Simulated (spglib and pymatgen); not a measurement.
# TlCrTe$_{2}$ structure problem

Space group P-3m1 (No. 164); a = 4.110 Å, b = 4.110 Å, c = 7.949 Å, α = 90.00°, β = 90.00°, γ = 120.00°

```json
[
 {"atom": "Cr", "site": "1b", "symmetry": "-3m.", "x": "0.0000", "y": "0.0000", "z": "0.5000"},
 {"atom": "Tl", "site": "1a", "symmetry": "-3m.", "x": "0.0000", "y": "0.0000", "z": "0.0000"},
 {"atom": "Te", "site": "2d", "symmetry": "3m.", "x": "0.3333", "y": "0.6667", "z": "0.3167"}
]
```

### Question
List the strongest reflections for Mo Kα radiation (λ = 0.71073 Å).

### Answer
Simulated powder pattern, Mo Kα, λ = 0.71073 Å (kinematic, ideal powder, no thermal factors, no anomalous dispersion; the 30 strongest lines at most, above 1 %, up to 2θ = 45°):

```csv
2θ (°),I/Imax (%),hkl
10.26,2.6,(0002)
11.46,13,(1 0 -1 0)
12.56,91,(0 1 -1 1)
15.40,100,(1 0 -1 2)+(0 1 -1 2)
15.42,17,(0003)
19.92,46,(1 1 -2 0)
20.60,2.9,(0004)
23.62,18,(2 0 -2 1)+(0 2 -2 1)
23.64,26,(0 1 -1 4)+(1 0 -1 4)
25.28,26,(0 2 -2 2)+(2 0 -2 2)
25.28,28,(1 1 -2 3)
28.34,11,(1 0 -1 5)+(0 1 -1 5)
28.81,6.7,(1 1 -2 4)
31.08,16,(1 2 -3 1)+(2 1 -3 1)
31.10,12,(2 0 -2 4)+(0 2 -2 4)
31.12,3.4,(0006)
32.39,24,(2 1 -3 2)+(1 2 -3 2)
33.26,3.2,(1 0 -1 6)+(0 1 -1 6)
34.86,8.6,(3 0 -3 0)
34.88,5.7,(0 2 -2 5)+(2 0 -2 5)
37.20,13,(1 2 -3 4)+(2 1 -3 4)
37.22,11,(1 1 -2 6)
38.32,7.9,(3 0 -3 3)+(0 3 -3 3)
38.35,3.1,(0 1 -1 7)+(1 0 -1 7)
40.47,5.2,(2 2 -4 0)
40.49,7.1,(2 1 -3 5)+(1 2 -3 5)
42.54,5.9,(3 1 -4 1)+(1 3 -4 1)
43.55,14,(1 3 -4 2)+(2 2 -4 3)
43.59,4.6,(1 0 -1 8)+(0 1 -1 8)
44.23,2.5,(2 1 -3 6)+(1 2 -3 6)
```

Coordinates from mp-4638 of the Materials Project (computed, not measured). (spglib and pymatgen; tolerance 0.01 Å.)
